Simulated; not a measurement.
Several starts with the same atoms were relaxed. [C2H7OSi]+. Multiplicity 1 throughout.

Atoms are numbered as in this geometry, which each start damages in one way:

```xyz
11

C      1.7248    -0.4775     0.0871
Si     0.0331     0.2974    -0.0859
C     -1.6668    -0.4635     0.1139
O      0.1704     1.8340    -0.4127
H      2.1562    -0.2548     1.0644
H      1.6890    -1.5634    -0.0174
H      2.4150    -0.0846    -0.6619
H     -2.3025    -0.2786    -0.7527
H     -2.1840    -0.0432     0.9795
H     -1.6185    -1.5409     0.2575
H     -0.4167     2.5750    -0.5716
```
Charge +1, spin multiplicity 1.

The numbers are results of PBE/def2-TZVP, restricted, not measurements.

```csv
,start,first stationary point,final structure,point group,ΔE (kcal/mol)
A,positions of C1 and O4 exchanged,minimum,C=[Si](C)[OH2+],C1,56.0
B,"every atom displaced at random, sigma 0.10 A",minimum,same bonds,C1,0.0
C,positions of Si2 and O4 exchanged,minimum,"lost C–Si, Si–C, O–H; formed C–O, Si–H, C–O (bonds: 6 C–H, 2 C–O, 1 H–Si, 1 O–Si)",Cs,77.5
D,"every atom displaced at random, sigma 0.20 A",minimum,same bonds,C1,0.0
```

ΔE is the electronic energy of the final structure above the lowest one found. Bonds are judged by distance (1.2 times the sum of covalent radii, 1.32 for bridging hydrogen, 1.5 where pieces are held stiffly; atoms across a flat four-ring of two O, N, S or halogen bridges, and doubly bridged s-block atoms, are not joined). An optimiser finds the nearest stationary point, so a lower structure may exist.
